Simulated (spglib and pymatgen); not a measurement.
## ErCo₃Si₂ in Imma

Space group Imma (No. 74); a = 6.777 Å, b = 8.950 Å, c = 5.188 Å, α = β = γ = 90.00°

| atom | site | symmetry | x | y | z |
|---|---|---|---|---|---|
| Er | 4e | mm2 | 0.0000 | 0.2500 | 0.7152 |
| Co | 4c | .2/m. | 0.2500 | 0.2500 | 0.2500 |
| Co | 8f | 2.. | 0.2788 | 0.0000 | 0.0000 |
| Si | 8h | m.. | 0.0000 | 0.0798 | 0.2028 |

In the conventional cell, repeated periodically, the Co atom at (0.2788, 0.0000, 0.0000) of the first cell is removed; no atom relaxes.

Problem. Give the symmetry of the changed crystal and its independent sites.

Solution. Monoclinic, point group 2 (order 2, from 8), Pearson symbol mP23. (No energy is implied.) Sites in one of the equivalent settings:

Space group P2 (No. 3); a = 5.1875 Å, b = 6.7772 Å, c = 8.9504 Å, α = β = γ = 90.00°

| atom | site | symmetry | x | y | z |
|---|---|---|---|---|---|
| Er | 2e | 1 | 0.2152 | 0.5000 | 0.7500 |
| Co | 2e | 1 | 0.2500 | 0.2500 | 0.2500 |
| Co | 1a | 2 | 0.0000 | 0.7212 | 0.0000 |
| Co | 1c | 2 | 0.5000 | 0.2212 | 0.0000 |
| Co | 1c | 2 | 0.5000 | 0.7788 | 0.0000 |
| Si | 2e | 1 | 0.2972 | 0.5000 | 0.4202 |
| Si | 2e | 1 | 0.2972 | 0.5000 | 0.0798 |
| Er | 2e | 1 | 0.7152 | 0.0000 | 0.2500 |
| Co | 2e | 1 | 0.7500 | 0.7500 | 0.7500 |
| Co | 1d | 2 | 0.5000 | 0.7788 | 0.5000 |
| Co | 1d | 2 | 0.5000 | 0.2212 | 0.5000 |
| Co | 1b | 2 | 0.0000 | 0.7212 | 0.5000 |
| Co | 1b | 2 | 0.0000 | 0.2788 | 0.5000 |
| Si | 2e | 1 | 0.2028 | 0.0000 | 0.0798 |
| Si | 2e | 1 | 0.2028 | 0.0000 | 0.4202 |

Structure: Materials Project mp-1103425, relaxed with DFT. Analysis: spglib and pymatgen, 0.01 Å.
